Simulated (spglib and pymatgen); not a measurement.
A powder of Nd₃BWO₉ is hexagonal.

Simulated powder pattern, Cu Kα1, λ = 1.54056 Å (kinematic, ideal powder, no thermal factors, no anomalous dispersion; the 18 strongest lines at most, above 1 %, up to 2θ = 90°):

| 2θ (°) | I/Imax (%) |
|---|---|
| 19.67 | 13 |
| 23.33 | 19 |
| 25.74 | 87 |
| 28.32 | 100 |
| 31.02 | 19 |
| 31.97 | 24 |
| 35.01 | 27 |
| 35.31 | 25 |
| 42.75 | 20 |
| 45.15 | 25 |
| 45.86 | 16 |
| 48.37 | 30 |
| 53.32 | 12 |
| 54.37 | 14 |
| 54.77 | 17 |
| 54.99 | 35 |
| 63.18 | 18 |
| 74.32 | 12 |

Q: Index the lines and give the lattice centring and cell parameters.

A: Centring P, a = b = 8.799 Å, c = 5.593 Å, α = β = 90.00°, γ = 120.00°. Lines: 19.67° (1 0 -1 1), 23.33° (2 0 -2 0), 25.74° (1 1 -2 1), 28.32° (2 0 -2 1), 31.02° (1 2 -3 0)+(2 1 -3 0), 31.97° (0002), 35.01° (2 1 -3 1)+(1 2 -3 1), 35.31° (3 0 -3 0), 42.75° (1 3 -4 0)+(3 1 -4 0), 45.15° (1 2 -3 2)+(2 1 -3 2), 45.86° (1 3 -4 1)+(3 1 -4 1), 48.37° (3 0 -3 2), 53.32° (1 1 -2 3), 54.37° (1 3 -4 2)+(3 1 -4 2), 54.77° (2 0 -2 3), 54.99° (3 2 -5 1)+(2 3 -5 1), 63.18° (5 0 -5 1), 74.32° (3 2 -5 3)+(2 3 -5 3). The structure behind the pattern has space group P6₃ (No. 173); the lines alone need not fix it.

Structure: Materials Project mp-561272, relaxed with DFT. (spglib and pymatgen; tolerance 0.01 Å.)
